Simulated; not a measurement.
# Deformation potentials of CF (chair-type functionalised monolayer) by GW

Aim: how the gap of CF (chair-type functionalised monolayer) follows strain, by a semilocal functional, a hybrid and G0W0.

Main program and level: unnamed code; a semilocal functional, HSE06 and G0W0, plane waves, PAW.

Report form: the programs' logs are mostly left out.

### Step 1. The structure

The cell holds 4 atoms: 2 C and 2 F. Cell: a = 2.606 Å, b = 2.606 Å, c = 29.700 Å, α = 90.0°, β = 90.0°, γ = 120.0°. Vacuum lies along c.

The start is a generated structure, not a measured one. The Coulomb interaction is cut off across the vacuum.

### Step 2. Unstrained: relaxing the ions

A relaxation at this level of theory: leftover forces would pass straight into the levels.

This step: DFT, PBE, plane waves, PAW; PAW set soft_1.

Input file input.yaml:

```yaml
crystal:
  lattice:
    - [2.6060459717, 0.0, 0.0]
    - [-1.3030229859, 2.2569020149, 0.0]
    - [0.0, 0.0, 29.7]
  atoms:
    - { symbol: C, position: [0.3333333333, 0.6666666667, 0.5082876469] }
    - { symbol: C, position: [0.6666666667, 0.3333333333, 0.4917123531] }
    - { symbol: F, position: [0.3333333333, 0.6666666667, 0.5545079199] }
    - { symbol: F, position: [0.6666666667, 0.3333333333, 0.4454920801] }
  periodic: [true, true, false]
kpoints:
  mp_grid: { grid: [9, 9, 1] }
hamiltonian:
  xc: pbe
  pseudopotentials: { kind: paw, paw: { folder: soft_1 } }
scf:
  occupations: { method: fermi_dirac, width: 0.02 }
relax:
  f_tol: 0.01
```

The run is started by

```sh
$ dft run input.yaml --threads 4 --pin off --max-ram 17510MiB --backend cpu --events-out ev --progress --plain --runs-dir out
```

Wall time 0.82 s (4 threads of Arm Neoverse V2, shared host); peak memory 0.38 GiB.

No atom moved by 0.005 Å in the relaxation.

### Step 3. Unstrained: PBE

input.yaml, as its differences from that of step 2:

```diff
@@ -13,2 +13,5 @@
   mp_grid: { grid: [9, 9, 1] }
+  band_path:
+    path: [[0.0, 0.0, 0.0], [0.5, 0.0, 0.0], [0.3333333333, 0.3333333333, 0.0]]
+    npoints: 1
 hamiltonian:
@@ -18,3 +21,6 @@
   occupations: { method: fermi_dirac, width: 0.02 }
-relax:
-  f_tol: 0.01
+  n_extra_bands: 5
+output:
+  eigenvalues: true
+  forces: true
+  stress: true
```

The job ended after 0.95 s (4 threads; peak memory 0.39 GiB).

Numbers from this step:

| Item | Value |
| --- | --- |
| gap | 3.204 eV |
| valence top at | Γ |
| conduction bottom at | Γ |
| least direct gap | 3.204 eV |
| cell height | 29.7 Å |
| thickness between outer atoms | 3.238 Å |
| ionisation potential (top face) | 7.714 eV |
| electron affinity (top face) | 4.510 eV |

The gap is direct, at Γ.

### Step 4. Unstrained: G0W0

Now the one-shot GW correction: screening in the RPA, then the self-energy of the levels asked for. This step takes PAW set soft_1 files.

This step: G0W0 on PBE, plane waves, PAW; PAW set soft_1.

input.yaml, the sections that differ from step 3:

```yaml
kpoints:
  mp_grid: { grid: [6, 6, 1] }
scf:
  occupations: { method: fixed }
gw:
  n_empty_bands: 184
  ecut_chi: 60.0
  qp_bands: [v2, c2]
  qp_kpoints: band_edges
  screening: { model: contour_deformation }
# crystal, hamiltonian: as in step 3
# output: removed
```

Wall time 12 s (4 threads); peak memory 0.75 GiB; 43 s of CPU time.

Numbers from this step:

| Property | Result |
| --- | --- |
| bands summed | 195 |
| plane waves in the screening matrix | 199 |
| q-points in the mesh | 36 |
| G0W0 gap on the mesh | 6.709 eV |
| k of the valence top | 0, 0, 0 |
| k of the conduction bottom | 0, 0, 0 |
| starting gap on the mesh | 3.204 eV |
| Z at the valence top | 0.8312 |
| Z at the conduction bottom | 0.8514 |
| least direct G0W0 gap on the computed points | 6.709 eV |

The gap on the mesh goes from 3.20 eV to 6.71 eV, a correction of +3.51 eV. Between the two edge states, bare exchange in place of the xc potential would open the gap by 10.16 eV, and correlation takes back 6.65 eV.

### Step 5. Unstrained: excitons

Light makes an electron and a hole together. The Bethe-Salpeter equation adds their screened attraction and their exchange, in a window of bands around the gap. The screening is rebuilt for this mesh, statically, with 82 empty bands and 90 eV, which need not match the G0W0 run that gave the shift.

This step: Bethe-Salpeter equation with static RPA screening on PBE, plane waves, PAW; PAW set soft_1.

input.yaml, the sections that differ from step 4:

```yaml
kpoints:
  mp_grid: { grid: [12, 12, 1] }
gw:
  n_empty_bands: 82
  ecut_chi: 90
  qp_bands: [v1, c1]
  qp_kpoints: []
  bse:
    transition_bands: [v2, c2]
    qp_source: scissors
    spin: singlet
    broadening: 0.05
    e_max: 9
    de: 0.1
    n_excitons: 12
    scissors: 3.505
# crystal, hamiltonian, scf: as in step 4
```

Elapsed: 29 s, on 4 threads; peak memory 0.75 GiB.

Numbers from this step:

```
lowest singlet exciton                                         : 4.776 eV
binding of the lowest state below the direct gap               : 1.934 eV
first strong exciton (over a fiftieth of the strongest listed) : 4.776 eV
direct gap of the transition levels                            : 6.710 eV
transitions in the window                                      : 582
```

The lowest singlet stands at 4.776 eV, 1.934 eV under the least direct gap on its mesh.

### Step 6. Unstrained: HSE06

The screened hybrid is the usual rung above semilocal functionals: a quarter of exact exchange, cut off beyond a few ångström.

This step: DFT, HSE06, plane waves, PAW; PAW set soft_1.

Input file input.yaml:

```yaml
crystal:
  lattice:
    - [2.6060459717, 0.0, 0.0]
    - [-1.3030229859, 2.2569020149, 0.0]
    - [0.0, 0.0, 29.7]
  atoms:
    - { symbol: C, position: [0.3333333333, 0.6666666667, 0.5082876469] }
    - { symbol: C, position: [0.6666666667, 0.3333333333, 0.4917123531] }
    - { symbol: F, position: [0.3333333333, 0.6666666667, 0.5545079199] }
    - { symbol: F, position: [0.6666666667, 0.3333333333, 0.4454920801] }
  periodic: [true, true, false]
kpoints:
  mp_grid: { grid: [9, 9, 1] }
  band_path:
    path: [[0.0, 0.0, 0.0], [0.5, 0.0, 0.0], [0.3333333333, 0.3333333333, 0.0]]
    npoints: 1
hamiltonian:
  xc: hse06
  pseudopotentials: { kind: paw, paw: { folder: soft_1 } }
scf:
  occupations: { method: fixed }
  n_extra_bands: 5
output:
  eigenvalues: true
  write_density: true
  write_potential: true
  elf: true
  volumetric_format: npy
```

Wall time 31 s (4 threads); peak memory 2.6 GiB; 1.9 min of CPU time.

Numbers from this step:

```
gap                             : 4.945 eV
valence top at                  : Γ
conduction bottom at            : Γ
least direct gap                : 4.945 eV
ionisation potential (top face) : 8.913 eV
electron affinity (top face)    : 3.968 eV
```

The gap stands +1.74 eV against PBE.

### Step 7. Biaxial in xy +4.0 %: relaxing the ions

This step: DFT, PBE, plane waves, PAW; PAW set soft_1.

The cell differs from the one that the last finished run ended in (a 2.606 → 2.710 Å, b 2.606 → 2.710 Å).

Input file input.yaml:

```yaml
crystal:
  lattice:
    - [2.7102878106, 0.0, 0.0]
    - [-1.3551439053, 2.3471780955, 0.0]
    - [0.0, 0.0, 29.7]
  atoms:
    - { symbol: C, position: [0.3333333333, 0.6666666667, 0.5082876469] }
    - { symbol: C, position: [0.6666666667, 0.3333333333, 0.4917123531] }
    - { symbol: F, position: [0.3333333333, 0.6666666667, 0.5545079199] }
    - { symbol: F, position: [0.6666666667, 0.3333333333, 0.4454920801] }
  periodic: [true, true, false]
kpoints:
  mp_grid: { grid: [9, 9, 1] }
hamiltonian:
  xc: pbe
  pseudopotentials: { kind: paw, paw: { folder: soft_1 } }
scf:
  occupations: { method: fermi_dirac, width: 0.02 }
relax:
  f_tol: 0.01
output:
  write_density: true
  write_potential: true
  elf: true
  volumetric_format: npy
```

Wall time 2.4 s (4 threads); peak memory 0.41 GiB; 8.1 s of CPU time.

Hardly anything moved in the relaxation; the energy changed by under 0.2 meV an atom.

### Step 8. Biaxial in xy +4.0 %: PBE

Input file input.yaml:

```yaml
crystal:
  lattice:
    - [2.7102878106, 0.0, 0.0]
    - [-1.3551439053, 2.3471780955, 0.0]
    - [0.0, 0.0, 29.7]
  atoms:
    - { symbol: C, position: [0.3333333333, 0.6666666667, 0.5082725815] }
    - { symbol: C, position: [0.6666666667, 0.3333333333, 0.4917274185] }
    - { symbol: F, position: [0.3333333333, 0.6666666667, 0.5543876914] }
    - { symbol: F, position: [0.6666666667, 0.3333333333, 0.4456123086] }
  periodic: [true, true, false]
kpoints:
  mp_grid: { grid: [9, 9, 1] }
  band_path:
    path: [[0.0, 0.0, 0.0], [0.5, 0.0, 0.0], [0.3333333333, 0.3333333333, 0.0]]
    npoints: 1
hamiltonian:
  xc: pbe
  pseudopotentials: { kind: paw, paw: { folder: soft_1 } }
scf:
  occupations: { method: fermi_dirac, width: 0.02 }
  n_extra_bands: 5
output:
  eigenvalues: true
  forces: true
  stress: true
  write_density: true
  write_potential: true
  elf: true
  volumetric_format: npy
```

Run time: 1.1 s. Hardware: 4 threads; peak memory 0.41 GiB; 3.7 s of CPU time.

This step gave:

```yaml
gap: 3.215 eV
valence_top_at: Γ
conduction_bottom_at: Γ
least_direct_gap: 3.215 eV
ionisation_potential_top_face: 7.743 eV
electron_affinity_top_face: 4.529 eV
```

The gap is direct, at Γ.

### Step 9. Biaxial in xy +4.0 %: G0W0

This step: G0W0 on PBE, plane waves, PAW; PAW set soft_1.

input.yaml, the sections that differ from step 8:

```yaml
kpoints:
  mp_grid: { grid: [6, 6, 1] }
scf:
  occupations: { method: fixed }
gw:
  n_empty_bands: 184
  ecut_chi: 60.0
  qp_bands: [v2, c2]
  qp_kpoints: band_edges
  screening: { model: contour_deformation }
# crystal, hamiltonian: as in step 8
# output: removed
```

Elapsed: 14 s, on 4 threads; peak memory 0.77 GiB; 54 s of CPU time.

This step gave:

* bands summed: 195
* plane waves in the screening matrix: 199
* G0W0 gap on the mesh: 6.461 eV
* k of the valence top: 0, 0, 0
* k of the conduction bottom: 0, 0, 0
* starting gap on the mesh: 3.214 eV
* least direct G0W0 gap on the computed points: 6.461 eV

The gap on the mesh goes from 3.21 eV to 6.46 eV, a correction of +3.25 eV. Between the two edge states, bare exchange in place of the xc potential would open the gap by 9.87 eV, and correlation takes back 6.63 eV.

### Step 10. Biaxial in xy +4.0 %: excitons

This step: Bethe-Salpeter equation with static RPA screening on PBE, plane waves, PAW; PAW set soft_1.

input.yaml, the sections that differ from step 9:

```yaml
kpoints:
  mp_grid: { grid: [12, 12, 1] }
gw:
  n_empty_bands: 88
  ecut_chi: 90
  qp_bands: [v1, c1]
  qp_kpoints: []
  bse:
    transition_bands: [v2, c2]
    qp_source: scissors
    spin: singlet
    broadening: 0.05
    e_max: 9
    de: 0.1
    n_excitons: 12
    scissors: 3.247
# crystal, hamiltonian, scf: as in step 9
```

It took 40 s on 4 threads; peak memory 0.84 GiB; 2.5 min of CPU time.

Numbers from this step:

| Quantity | Value |
| --- | --- |
| lowest singlet exciton | 4.609 eV |
| binding of the lowest state below the direct gap | 1.853 eV |
| first strong exciton (over a fiftieth of the strongest listed) | 4.609 eV |
| direct gap of the transition levels | 6.462 eV |
| transitions in the window | 582 |

The lowest singlet stands at 4.609 eV, 1.853 eV under the least direct gap on its mesh.

### Step 11. Biaxial in xy +4.0 %: HSE06

This step: DFT, HSE06, plane waves, PAW; PAW set soft_1.

Input file input.yaml:

```yaml
crystal:
  lattice:
    - [2.7102878106, 0.0, 0.0]
    - [-1.3551439053, 2.3471780955, 0.0]
    - [0.0, 0.0, 29.7]
  atoms:
    - { symbol: C, position: [0.3333333333, 0.6666666667, 0.5082725815] }
    - { symbol: C, position: [0.6666666667, 0.3333333333, 0.4917274185] }
    - { symbol: F, position: [0.3333333333, 0.6666666667, 0.5543876914] }
    - { symbol: F, position: [0.6666666667, 0.3333333333, 0.4456123086] }
  periodic: [true, true, false]
kpoints:
  mp_grid: { grid: [9, 9, 1] }
  band_path:
    path: [[0.0, 0.0, 0.0], [0.5, 0.0, 0.0], [0.3333333333, 0.3333333333, 0.0]]
    npoints: 1
hamiltonian:
  xc: hse06
  pseudopotentials: { kind: paw, paw: { folder: soft_1 } }
scf:
  occupations: { method: fixed }
  n_extra_bands: 5
output:
  eigenvalues: true
  write_density: true
  write_potential: true
  elf: true
  volumetric_format: npy
```

Wall time 35 s (4 threads); peak memory 2.8 GiB; 2.2 min of CPU time.

This step gave:

```
gap                             : 4.873 eV
valence top at                  : Γ
conduction bottom at            : Γ
least direct gap                : 4.873 eV
ionisation potential (top face) : 8.898 eV
electron affinity (top face)    : 4.024 eV
```

The gap stands +1.66 eV against PBE.

### Step 12. Biaxial in xy -1.0 %: relaxing the ions

This step: DFT, PBE, plane waves, PAW; PAW set soft_1.

The cell differs from the one that the last finished run ended in (a 2.710 → 2.580 Å, b 2.710 → 2.580 Å).

Input file input.yaml:

```yaml
crystal:
  lattice:
    - [2.579985512, 0.0, 0.0]
    - [-1.289992756, 2.2343329947, 0.0]
    - [0.0, 0.0, 29.7]
  atoms:
    - { symbol: C, position: [0.3333333333, 0.6666666667, 0.5082876469] }
    - { symbol: C, position: [0.6666666667, 0.3333333333, 0.4917123531] }
    - { symbol: F, position: [0.3333333333, 0.6666666667, 0.5545079199] }
    - { symbol: F, position: [0.6666666667, 0.3333333333, 0.4454920801] }
  periodic: [true, true, false]
kpoints:
  mp_grid: { grid: [9, 9, 1] }
hamiltonian:
  xc: pbe
  pseudopotentials: { kind: paw, paw: { folder: soft_1 } }
scf:
  occupations: { method: fermi_dirac, width: 0.02 }
relax:
  f_tol: 0.01
output:
  write_density: true
  write_potential: true
  elf: true
  volumetric_format: npy
```

Wall time 1.4 s (4 threads); peak memory 0.39 GiB.

Hardly anything moved in the relaxation; the energy changed by under 0.2 meV an atom.

### Step 13. Biaxial in xy -1.0 %: PBE

Input file input.yaml:

```yaml
crystal:
  lattice:
    - [2.5799855119, 0.0, 0.0]
    - [-1.289992756, 2.2343329947, 0.0]
    - [0.0, 0.0, 29.7]
  atoms:
    - { symbol: C, position: [0.3333333333, 0.6666666667, 0.5083071457] }
    - { symbol: C, position: [0.6666666667, 0.3333333333, 0.4916928543] }
    - { symbol: F, position: [0.3333333333, 0.6666666667, 0.5545384164] }
    - { symbol: F, position: [0.6666666667, 0.3333333333, 0.4454615836] }
  periodic: [true, true, false]
kpoints:
  mp_grid: { grid: [9, 9, 1] }
  band_path:
    path: [[0.0, 0.0, 0.0], [0.5, 0.0, 0.0], [0.3333333333, 0.3333333333, 0.0]]
    npoints: 1
hamiltonian:
  xc: pbe
  pseudopotentials: { kind: paw, paw: { folder: soft_1 } }
scf:
  occupations: { method: fermi_dirac, width: 0.02 }
  n_extra_bands: 5
output:
  eigenvalues: true
  forces: true
  stress: true
```

Run time: 1.1 s. Hardware: 4 threads; peak memory 0.39 GiB.

Numbers from this step:

- gap: 3.175 eV
- valence top at: Γ
- conduction bottom at: Γ
- least direct gap: 3.175 eV
- ionisation potential (top face): 7.685 eV
- electron affinity (top face): 4.510 eV

The gap is direct, at Γ.

### Step 14. Biaxial in xy -1.0 %: G0W0

This step: G0W0 on PBE, plane waves, PAW; PAW set soft_1.

input.yaml, the sections that differ from step 13:

```yaml
kpoints:
  mp_grid: { grid: [6, 6, 1] }
scf:
  occupations: { method: fixed }
gw:
  n_empty_bands: 184
  ecut_chi: 60.0
  qp_bands: [v2, c2]
  qp_kpoints: band_edges
  screening: { model: contour_deformation }
# crystal, hamiltonian: as in step 13
# output: removed
```

Wall time 12 s (4 threads); peak memory 0.73 GiB; 46 s of CPU time.

This step gave:

```
bands summed                                 : 195
plane waves in the screening matrix          : 199
G0W0 gap on the mesh                         : 6.730 eV
k of the valence top                         : 0, 0, 0
k of the conduction bottom                   : 0, 0, 0
starting gap on the mesh                     : 3.175 eV
least direct G0W0 gap on the computed points : 6.730 eV
```

The gap on the mesh goes from 3.17 eV to 6.73 eV, a correction of +3.56 eV. Between the two edge states, bare exchange in place of the xc potential would open the gap by 10.21 eV, and correlation takes back 6.66 eV.

### Step 15. Biaxial in xy -1.0 %: excitons

This step: Bethe-Salpeter equation with static RPA screening on PBE, plane waves, PAW; PAW set soft_1.

input.yaml, the sections that differ from step 14:

```yaml
kpoints:
  mp_grid: { grid: [12, 12, 1] }
gw:
  n_empty_bands: 80
  ecut_chi: 90
  qp_bands: [v1, c1]
  qp_kpoints: []
  bse:
    transition_bands: [v2, c2]
    qp_source: scissors
    spin: singlet
    broadening: 0.05
    e_max: 9
    de: 0.1
    n_excitons: 12
    scissors: 3.555
# crystal, hamiltonian, scf: as in step 14
```

Run time: 29 s. Hardware: 4 threads; peak memory 0.73 GiB.

This step gave:

| Item | Value |
| --- | --- |
| lowest singlet exciton | 4.784 eV |
| binding of the lowest state below the direct gap | 1.946 eV |
| first strong exciton (over a fiftieth of the strongest listed) | 4.784 eV |
| direct gap of the transition levels | 6.730 eV |
| transitions in the window | 580 |

The lowest singlet stands at 4.784 eV, 1.946 eV under the least direct gap on its mesh.

### Step 16. Biaxial in xy -1.0 %: HSE06

This step: DFT, HSE06, plane waves, PAW; PAW set soft_1.

Input file input.yaml:

```yaml
crystal:
  lattice:
    - [2.5799855119, 0.0, 0.0]
    - [-1.289992756, 2.2343329947, 0.0]
    - [0.0, 0.0, 29.7]
  atoms:
    - { symbol: C, position: [0.3333333333, 0.6666666667, 0.5083071457] }
    - { symbol: C, position: [0.6666666667, 0.3333333333, 0.4916928543] }
    - { symbol: F, position: [0.3333333333, 0.6666666667, 0.5545384164] }
    - { symbol: F, position: [0.6666666667, 0.3333333333, 0.4454615836] }
  periodic: [true, true, false]
kpoints:
  mp_grid: { grid: [9, 9, 1] }
  band_path:
    path: [[0.0, 0.0, 0.0], [0.5, 0.0, 0.0], [0.3333333333, 0.3333333333, 0.0]]
    npoints: 1
hamiltonian:
  xc: hse06
  pseudopotentials: { kind: paw, paw: { folder: soft_1 } }
scf:
  occupations: { method: fixed }
  n_extra_bands: 5
output:
  eigenvalues: true
```

Run time: 31 s. Hardware: 4 threads; peak memory 2.5 GiB.

Numbers from this step:

```yaml
gap: 4.932 eV
valence_top_at: Γ
conduction_bottom_at: Γ
least_direct_gap: 4.932 eV
ionisation_potential_top_face: 8.893 eV
electron_affinity_top_face: 3.960 eV
```

The gap stands +1.76 eV against PBE.

### Step 17. Uniaxial along x +2.0 %: relaxing the ions

This step: DFT, PBE, plane waves, PAW; PAW set soft_1.

The cell differs from the one that the last finished run ended in (a 2.580 → 2.658 Å, b 2.580 → 2.619 Å, γ 120.0 → 120.5°).

Input file input.yaml:

```yaml
crystal:
  lattice:
    - [2.6581668911, 0.0, 0.0]
    - [-1.3290834456, 2.2569020149, 0.0]
    - [0.0, 0.0, 29.7]
  atoms:
    - { symbol: C, position: [0.3333333333, 0.6666666667, 0.5082876469] }
    - { symbol: C, position: [0.6666666667, 0.3333333333, 0.4917123531] }
    - { symbol: F, position: [0.3333333333, 0.6666666667, 0.5545079199] }
    - { symbol: F, position: [0.6666666667, 0.3333333333, 0.4454920801] }
  periodic: [true, true, false]
kpoints:
  mp_grid: { grid: [9, 9, 1] }
hamiltonian:
  xc: pbe
  pseudopotentials: { kind: paw, paw: { folder: soft_1 } }
scf:
  occupations: { method: fermi_dirac, width: 0.02 }
relax:
  f_tol: 0.01
```

It took 2.1 s on 4 threads; peak memory 0.43 GiB; 7.4 s of CPU time.

No atom moved by 0.005 Å in the relaxation.

[end of part 1 of 2]

[Paths, hosts, dates, memory and timing lines, banners, echoed tables and standing remarks are left out of the program output.]

[Logs are printed without paths, hosts, clocks, repeated set-up lines and the standing remarks that a program may print on its own settings, such as how far it seeks lower states.]

[Runs of the session that timed out or met a known fault of the program may be left out.]

[Cells called generated may have been cut or substituted from an entry of the Crystallography Open Database or the Materials Project.]

[Hosts, paths, dates, database ids (printed as entryN), source tags and the programs' standing remarks are cut or masked in the printed files.]
